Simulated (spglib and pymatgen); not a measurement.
# EuIn$_{2}$Ni$_{9}$: a form to analyse

EuIn₂Ni₉: tetragonal, a = 8.3176 Å, b = 8.3176 Å, c = 4.8820 Å, α = 90.00°, β = 90.00°, γ = 90.00°.

**Question.** Give the spacings of the planes (-2 3 1) and (3 1 -2) and the angle between them.

**Answer.** d(-2 3 1) = 2.086 Å, d(3 1 -2) = 1.789 Å, angle between normals 118.4°; both lie in the zone [-7 -1 -11].

**Question.** Give the spacings of the planes (031) and (123) and the angle between them.

**Answer.** d(031) = 2.411 Å, d(123) = 1.491 Å, angle between normals 40.2°; both lie in the zone [7 1 -3].

**Question.** Give the spacings of the planes (3 0 -1) and (0 -1 1) and the angle between them.

**Answer.** d(3 0 -1) = 2.411 Å, d(0 -1 1) = 4.210 Å, angle between normals 115.2°; both lie in the zone [-1 -3 -3].

Structure: Materials Project mp-1191370, relaxed with DFT. By spglib and pymatgen, symprec 0.01 Å.
